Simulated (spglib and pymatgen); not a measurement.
## KCrF₃ in Ibam

Space group Ibam (No. 72); a = 5.968 Å, b = 5.991 Å, c = 8.077 Å, α = 90.00°, β = 90.00°, γ = 90.00°

```csv
atom,site,symmetry,x,y,z
K,4a,222,0.0000,0.0000,0.2500
Cr,4d,..2/m,0.0000,0.5000,0.0000
F,8j,..m,0.2550,0.2217,0.0000
F,4b,222,0.0000,0.5000,0.2500
```

The cell is strained by -3 % along [110]; perpendicular directions and fractional coordinates are kept.

**Question.** Which space group has the crystal after this change?

**Answer.** Monoclinic, point group 2/m (order 4, from 8), Pearson symbol mS20. (No energy is implied.) Sites in one of the equivalent settings:

Space group C2/m (No. 12); a = 8.203 Å, b = 8.077 Å, c = 5.880 Å, α = 90.00°, β = 134.02°, γ = 90.00°

| atom | site | symmetry | x | y | z |
|---|---|---|---|---|---|
| K | 4g | 2 | 0.0000 | 0.2500 | 0.0000 |
| Cr | 2c | 2/m | 0.5000 | 0.5000 | 0.5000 |
| Cr | 2d | 2/m | 0.0000 | 0.5000 | 0.5000 |
| F | 4i | m | 0.2783 | 0.5000 | 0.0333 |
| F | 4i | m | 0.2783 | 0.0000 | 0.5233 |
| F | 4h | 2 | 0.5000 | 0.2500 | 0.5000 |

The structure is the DFT-relaxed one (GGA, GGA+U or r2SCAN) of Materials Project entry mp-1180782. Worked out with spglib and pymatgen to 0.01 Å.
